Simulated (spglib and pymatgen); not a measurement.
## ZrAlPd in Amm2

```cif
data_Al8Pd8Zr8
_chemical_formula_sum 'Zr8 Al8 Pd8'
_space_group_name_H-M_alt 'Amm2'
_space_group_IT_number 38
_space_group_name_Hall 'A 2 -2'
_cell_length_a 8.46612
_cell_length_b 5.39822
_cell_length_c 9.19513
_cell_angle_alpha 90.000
_cell_angle_beta 90.000
_cell_angle_gamma 90.000
loop_
_space_group_symop_operation_xyz
  'x, y, z'
  '-x, -y, z'
  '-x, y, z'
  'x, -y, z'
  'x, y+1/2, z+1/2'
  '-x, -y+1/2, z+1/2'
  '-x, y+1/2, z+1/2'
  'x, -y+1/2, z+1/2'
loop_
_atom_site_label
_atom_site_type_symbol
_atom_site_symmetry_multiplicity
_atom_site_Wyckoff_symbol
_atom_site_fract_x
_atom_site_fract_y
_atom_site_fract_z
_atom_site_occupancy
Zr1 Zr 4 c 0.30176 0.00000 0.66726 1
Zr2 Zr 4 c 0.18116 0.00000 0.33542 1
Al1 Al 4 c 0.24522 0.00000 0.00350 1
Al2 Al 4 e 0.50000 0.24011 0.41124 1
Pd1 Pd 2 b 0.50000 0.50000 0.66579 1
Pd2 Pd 4 d 0.00000 0.25345 0.08406 1
Pd3 Pd 2 a 0.00000 0.00000 0.83166 1
```

Task: Do the factor-group analysis of the Γ-point phonons.

Result: Point group mm2, 12 atoms in the primitive cell, 36 modes. Γ = 12A1 + 5A2 + 10B1 + 9B2. Acoustic: A1 + B1 + B2. IR active: 11A1 + 9B1 + 8B2. Raman active: 11A1 + 5A2 + 9B1 + 8B2. Silent: none. (Labels as in phonopy's character tables, standard setting.)

Coordinates from mp-1215302 of the Materials Project (computed, not measured). Analysis: spglib and pymatgen, 0.01 Å.
